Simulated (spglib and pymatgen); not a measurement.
Space group P6₃/mmc (No. 194); a = b = 5.692 Å, c = 14.034 Å, α = β = 90.00°, γ = 120.00°

```json
[
 {"atom": "Tl", "site": "2b", "symmetry": "-6m2", "x": "0.0000", "y": "0.0000", "z": "0.2500"},
 {"atom": "Tl", "site": "2c", "symmetry": "-6m2", "x": "0.3333", "y": "0.6667", "z": "0.2500"},
 {"atom": "Tl", "site": "4f", "symmetry": "3m.", "x": "0.6667", "y": "0.3333", "z": "0.0927"},
 {"atom": "Pt", "site": "12k", "symmetry": ".m.", "x": "0.1661", "y": "0.3322", "z": "0.0862"}
]
```

**Question.** List all atoms of the conventional cell.

**Answer.** 20 atoms, in fractional coordinates:

```json
[
 {"atom": "Tl", "x": "0.0000", "y": "0.0000", "z": "0.2500"},
 {"atom": "Tl", "x": "0.0000", "y": "0.0000", "z": "0.7500"},
 {"atom": "Tl", "x": "0.3333", "y": "0.6667", "z": "0.2500"},
 {"atom": "Tl", "x": "0.6667", "y": "0.3333", "z": "0.7500"},
 {"atom": "Tl", "x": "0.3333", "y": "0.6667", "z": "0.5927"},
 {"atom": "Tl", "x": "0.3333", "y": "0.6667", "z": "0.9073"},
 {"atom": "Tl", "x": "0.6667", "y": "0.3333", "z": "0.0927"},
 {"atom": "Tl", "x": "0.6667", "y": "0.3333", "z": "0.4073"},
 {"atom": "Pt", "x": "0.1661", "y": "0.3322", "z": "0.0862"},
 {"atom": "Pt", "x": "0.1661", "y": "0.3322", "z": "0.4138"},
 {"atom": "Pt", "x": "0.1661", "y": "0.8339", "z": "0.0862"},
 {"atom": "Pt", "x": "0.1661", "y": "0.8339", "z": "0.4138"},
 {"atom": "Pt", "x": "0.3322", "y": "0.1661", "z": "0.5862"},
 {"atom": "Pt", "x": "0.3322", "y": "0.1661", "z": "0.9138"},
 {"atom": "Pt", "x": "0.6678", "y": "0.8339", "z": "0.0862"},
 {"atom": "Pt", "x": "0.6678", "y": "0.8339", "z": "0.4138"},
 {"atom": "Pt", "x": "0.8339", "y": "0.1661", "z": "0.5862"},
 {"atom": "Pt", "x": "0.8339", "y": "0.1661", "z": "0.9138"},
 {"atom": "Pt", "x": "0.8339", "y": "0.6678", "z": "0.5862"},
 {"atom": "Pt", "x": "0.8339", "y": "0.6678", "z": "0.9138"}
]
```

The structure is the DFT-relaxed one (GGA, GGA+U or r2SCAN) of Materials Project entry mp-30853. Analysis: spglib and pymatgen, 0.01 Å.
